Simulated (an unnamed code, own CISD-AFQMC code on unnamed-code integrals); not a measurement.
HAlFO, SMILES `[OH][Al-][F]` (lower singlet; H–O–Al–F torsion 0°) (charge -1, multiplicity 1). This singlet lies 1.86 eV below the relaxed triplet at the level frozen-core CCSD(T)/aug-cc-pVTZ // PBE0-D3(BJ)/def2-TZVPD (unnamed code).

Cartesian coordinates (Å):
```xyz
4

O     -1.0434     0.3330    -0.0348
Al     0.6418     0.9043    -0.0354
F      1.4940    -0.6097     0.0567
H     -1.0924    -0.6275     0.0136
```
Charge -1, spin multiplicity 1.

Frozen-core correlation energies in aug-cc-pVDZ at a geometry from PBE0-D3(BJ)/def2-TZVPD, on an HF energy of -416.95724 Ha (<S^2> = 0.00, restricted and unstable towards unrestricted orbitals). Wave-function levels are from the unnamed code, the walk from an own CISD-AFQMC code on the unnamed code integrals (time step 0.005/Ha, trial state from CCSD amplitudes, largest double 0.13).

```csv
level,correlation energy (mHa)
MP2,-488.7
CCSD,-501.1
CCSD(T),-515.3
```

Question: What correlation energy does phaseless AFQMC give, and where does it lie among these levels?

Answer: -516.7 ± 0.4 mHa (one standard error). AFQMC minus each level: MP2 -28.0 mHa, CCSD -15.6 mHa, CCSD(T) -1.4 mHa.
